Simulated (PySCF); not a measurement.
Gas-phase reaction: BH + NH → HBNH

Energies from PySCF, thermal terms from the rigid-rotor harmonic-oscillator model, ideal gas at 1 bar. † marks an energy on the PBE0/def2-TZVP geometry and frequencies; other levels use their own. 6-31G* has spherical d functions here. Open shells (unrestricted): NH (multiplicity 3); the rest are closed-shell singlets. B3LYP is the form with VWN-RPA correlation. HBNH: computed as isolated molecules; such fragments, hydroxides, amides, oligomers or adducts are transient or little studied in the gas.

```csv
level,"ΔH°(298 K), kJ"
B3LYP/6-31G*,?
B3LYP/def2-TZVP†,?
BLYP/def2-TZVP†,-766
M06-2X/def2-TZVP†,-765
PBE/def2-SVP,-811
PBE/def2-TZVP†,-793
PBE0/def2-QZVP†,-766
PBE0/def2-SVP†,?
ωB97X-V/def2-TZVP†,?
```

Question: Some entries are withheld; supply them.

Answer: 
- B3LYP/6-31G*, ΔH°(298 K), kJ: -748
- B3LYP/def2-TZVP†, ΔH°(298 K), kJ: -757
- PBE0/def2-SVP†, ΔH°(298 K), kJ: -781
- ωB97X-V/def2-TZVP†, ΔH°(298 K), kJ: -756
